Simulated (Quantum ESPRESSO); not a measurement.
```
CELL_PARAMETERS angstrom
      5.93344     0.00000     0.00000
     -2.96672     5.13851     0.00000
      0.00000     0.00000     7.76386
ATOMIC_POSITIONS crystal
  K  0.00000 0.00000 0.00000
  Sc 0.00000 0.00000 0.50000
  W  0.33333 0.66667 0.26574
  W  0.66667 0.33333 0.73426
  O  0.16442 0.83558 0.33914
  O  0.83558 0.16442 0.66086
  O  0.16442 0.32884 0.33914
  O  0.83558 0.67116 0.66086
  O  0.67116 0.83558 0.33914
  O  0.32884 0.16442 0.66086
  O  0.33333 0.66667 0.03663
  O  0.66667 0.33333 0.96337
```
The geometry is a computed Materials Project entry, not a measured one. It is KSc(WO4)2 in P-3m1; whether this form has been observed was not checked. Stability against distortions was not tested. Forces on the atoms reach 1.22 eV/Å at this level. The run has no spin polarisation.

A lattice sum over point charges, one formal value an element (K +1, Sc +3, W +6, O -2), with no Sternheimer factor, costs far less than a self-consistent run. Taken along the main axis of each site's self-consistent tensor, it gives:

```csv
site,"V along that axis, point charges (a.u.)"
K (atom 1),-0.014
Sc (atom 2),-0.022
"W (atoms 3, 4)",-0.003
"O1 (atoms 5, 6, 7, 8, 9, 10)",0.313
"O2 (atoms 11, 12)",0.286
```

Task: How do the values of PBE PAW (JTH datasets; density from pw.x of a modified build of Quantum ESPRESSO, gradients reconstructed from it by a script) compare?

Result: 
```csv
site,"Vzz, PAW (a.u.)",PAW over point charges
K,-0.109,7.9
Sc,-0.066,3.0
W,0.630,-180
O1,0.298,1.0
O2,0.043,0.1
```
Along that axis the sign differs on W.  Cores are frozen. Against all-electron runs on small test molecules, this scheme's |Vzz| missed by +10 % on K, −11 % on Sc, −2 to +6 % on O. W had no test against all-electron runs. Spin–orbit coupling is left out, a limit on W.
